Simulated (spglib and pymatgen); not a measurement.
## HfPt₃ in P6₃/mmc

Space group P6₃/mmc (No. 194); a = 5.663 Å, b = 5.663 Å, c = 9.252 Å, α = 90.00°, β = 90.00°, γ = 120.00°

| atom | site | symmetry | x | y | z |
|---|---|---|---|---|---|
| Hf | 2a | -3m. | 0.0000 | 0.0000 | 0.0000 |
| Hf | 2c | -6m2 | 0.3333 | 0.6667 | 0.2500 |
| Pt | 6g | .2/m. | 0.5000 | 0.5000 | 0.5000 |
| Pt | 6h | mm2 | 0.3388 | 0.1694 | 0.2500 |

All Pt atoms are moved by 0.15 Å along [110], the rest is kept.

Problem. Give the symmetry of the changed crystal and its independent sites.

Solution. Orthorhombic, point group mm2 (order 4, from 24), Pearson symbol oS32. Sites in one of the equivalent settings:

Space group Ama2 (No. 40); a = 9.2524 Å, b = 9.8085 Å, c = 5.6630 Å, α = β = γ = 90.00°

```
atom  site  symmetry       x       y       z
----  ----  --------  ------  ------  ------
Hf      4a       ..2  0.0000  0.0000  0.0000
Hf      4b       m..  0.2500  0.3333  0.0000
Pt      8c         1  0.0000  0.2500  0.2765
Pt      4a       ..2  0.0000  0.0000  0.5265
Pt      4b       m..  0.2500  0.0847  0.7724
Pt      4b       m..  0.2500  0.0847  0.2806
Pt      4b       m..  0.7500  0.1694  0.0265
```

The structure is the DFT-relaxed one (GGA, GGA+U or r2SCAN) of Materials Project entry mp-11456. Worked out with spglib and pymatgen to 0.01 Å.
